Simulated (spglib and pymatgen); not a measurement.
Space group P-6m2 (No. 187); a = 3.1847 Å, b = 3.1847 Å, c = 28.0778 Å, α = 90.00°, β = 90.00°, γ = 120.00°

```tsv
atom	site	symmetry	x	y	z
Mo	1a	-6m2	0.0000	0.0000	0.0000
W	2i	3m.	0.6667	0.3333	0.2311
S	2i	3m.	0.6667	0.3333	0.0552
S	2g	3m.	0.0000	0.0000	0.2866
S	2g	3m.	0.0000	0.0000	0.1755
```

Expand the sites to the full conventional cell.

9 atoms, in fractional coordinates:

```json
[
 {"atom": "Mo", "x": "0.0000", "y": "0.0000", "z": "0.0000"},
 {"atom": "W", "x": "0.6667", "y": "0.3333", "z": "0.2311"},
 {"atom": "W", "x": "0.6667", "y": "0.3333", "z": "0.7689"},
 {"atom": "S", "x": "0.6667", "y": "0.3333", "z": "0.0552"},
 {"atom": "S", "x": "0.6667", "y": "0.3333", "z": "0.9448"},
 {"atom": "S", "x": "0.0000", "y": "0.0000", "z": "0.2866"},
 {"atom": "S", "x": "0.0000", "y": "0.0000", "z": "0.7134"},
 {"atom": "S", "x": "0.0000", "y": "0.0000", "z": "0.1755"},
 {"atom": "S", "x": "0.0000", "y": "0.0000", "z": "0.8245"}
]
```

The structure is the DFT-relaxed one (GGA, GGA+U or r2SCAN) of Materials Project entry mp-1025689. By spglib and pymatgen, symprec 0.01 Å.
